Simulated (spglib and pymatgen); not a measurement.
Er₃(CoGe₂)₂ structure problem

Space group C2/m (No. 12); a = 10.5313 Å, b = 4.0906 Å, c = 7.9015 Å, α = γ = 90.00°, β = 107.60°

| atom | site | symmetry | x | y | z |
|---|---|---|---|---|---|
| Er | 4i | m | 0.3757 | 0.0000 | 0.3079 |
| Er | 2a | 2/m | 0.0000 | 0.0000 | 0.0000 |
| Co | 4i | m | 0.3065 | 0.0000 | 0.6260 |
| Ge | 4i | m | 0.0964 | 0.0000 | 0.3987 |
| Ge | 4i | m | 0.2077 | 0.5000 | 0.0803 |

Task: Compute the powder pattern for neutron radiation (λ = 1.5401 Å).

Result: Simulated powder pattern, neutron, λ = 1.5401 Å (kinematic, ideal powder, no thermal factors, coherent scattering alone; the 30 strongest lines at most, above 1 %, up to 2θ = 90°):

```csv
2θ (°),d (Å),I/Imax (%),hkl
33.82,2.647,100,(-3 1 1)
34.03,2.631,19,(-4 0 1)
34.59,2.590,53,(310)
34.75,2.579,41,(-2 0 3)
35.44,2.530,97,(112)
35.72,2.511,26,(003)
41.16,2.191,23,(401)
43.91,2.060,67,(-3 1 3)
44.23,2.045,67,(020)
49.29,1.847,21,(402)
52.24,1.749,20,(-6 0 1)
56.96,1.615,15,(-4 2 1)
57.44,1.602,34,(-2 2 3)
58.11,1.586,23,(023)
62.00,1.495,28,(-6 0 4)
62.01,1.495,24,(421)
66.32,1.408,35,(-7 1 2)
68.36,1.371,25,(422)
69.68,1.348,33,(115)
70.80,1.329,26,(-6 2 1)
71.69,1.315,16,(-2 0 6)
74.62,1.270,46,(711)
74.71,1.269,28,(-3 3 1)
75.15,1.263,15,(330)
75.65,1.256,29,(132)
79.28,1.207,40,(-6 2 4)
80.40,1.193,42,(-5 1 6)
81.17,1.184,27,(-3 3 3)
83.64,1.155,35,(514)
88.25,1.106,26,(-2 2 6)
```

The structure is the DFT-relaxed one (GGA, GGA+U or r2SCAN) of Materials Project entry mp-1078499. Analysis: spglib and pymatgen, 0.01 Å.
